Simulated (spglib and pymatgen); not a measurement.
TaSn₂ in Fddd

```cif
data_Sn32Ta16
_chemical_formula_sum 'Ta16 Sn32'
_space_group_name_H-M_alt 'Fddd :1'
_space_group_IT_number 70
_space_group_name_Hall 'F 2 2 -1d'
_cell_length_a 5.68100
_cell_length_b 9.83796
_cell_length_c 19.23021
_cell_angle_alpha 90.000
_cell_angle_beta 90.000
_cell_angle_gamma 90.000
loop_
_atom_site_label
_atom_site_type_symbol
_atom_site_symmetry_multiplicity
_atom_site_Wyckoff_symbol
_atom_site_fract_x
_atom_site_fract_y
_atom_site_fract_z
_atom_site_occupancy
Ta1 Ta 16 g 0.00000 0.00000 0.37288 1
Sn1 Sn 16 f 0.00000 0.33187 0.00000 1
Sn2 Sn 16 g 0.00000 0.00000 0.08135 1
```

Q: How many optical modes are there at Γ, of which symmetry, and which show in IR and Raman spectra?

A: Point group mmm, 12 atoms in the primitive cell, 36 modes. Γ = 3Ag + 4B1g + 5B2g + 6B3g + 3Au + 4B1u + 5B2u + 6B3u. Acoustic: B1u + B2u + B3u. IR active: 3B1u + 4B2u + 5B3u. Raman active: 3Ag + 4B1g + 5B2g + 6B3g. Silent: 3Au. (Labels as in phonopy's character tables, standard setting.)

Structure: Materials Project mp-567982, relaxed with DFT. By spglib and pymatgen, symprec 0.01 Å.
